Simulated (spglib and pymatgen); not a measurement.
An unreduced description of a crystal follows.

```cif
data_C2Na2O6
_chemical_formula_sum 'C2 Na2 O6'
_space_group_name_H-M_alt 'P 1'
_space_group_IT_number 1
_cell_length_a 11.60315
_cell_length_b 6.32628
_cell_length_c 8.09174
_cell_angle_alpha 73.467
_cell_angle_beta 125.550
_cell_angle_gamma 156.500
loop_
_space_group_symop_operation_xyz
  'x, y, z'
loop_
_atom_site_label
_atom_site_type_symbol
_atom_site_fract_x
_atom_site_fract_y
_atom_site_fract_z
_atom_site_occupancy
C1 C 0.43435 0.11655 0.34764 1
C2 C 0.43435 0.11655 0.84764 1
Na1 Na 0.43435 0.61655 0.09764 1
Na2 Na 0.43435 0.61655 0.59764 1
O1 O 0.18238 0.86457 0.59566 1
O2 O 0.93831 0.87248 0.09961 1
O3 O 0.93040 0.36062 0.09566 1
O4 O 0.18238 0.61259 0.84764 1
O5 O 0.68633 0.36852 0.59961 1
O6 O 0.68633 0.62050 0.34764 1
```

### Question
Determine the space group and list the independent atoms.

### Answer
Trigonal, point group -3m, Pearson symbol hR10; the primitive cell holds 10 atoms. Sites, in one of the equivalent choices of origin:

Space group R-3c, hexagonal axes (No. 167); a = 5.045 Å, b = 5.045 Å, c = 16.847 Å, α = 90.00°, β = 90.00°, γ = 120.00°

```json
[
 {"atom": "Na", "site": "6b", "symmetry": "-3.", "x": "0.0000", "y": "0.0000", "z": "0.0000"},
 {"atom": "C", "site": "6a", "symmetry": "32", "x": "0.0000", "y": "0.0000", "z": "0.2500"},
 {"atom": "O", "site": "18e", "symmetry": ".2", "x": "0.2520", "y": "0.2520", "z": "0.7500"}
]
```

The structure is the DFT-relaxed one (GGA, GGA+U or r2SCAN) of Materials Project entry mp-1120755. (spglib and pymatgen; tolerance 0.01 Å.)
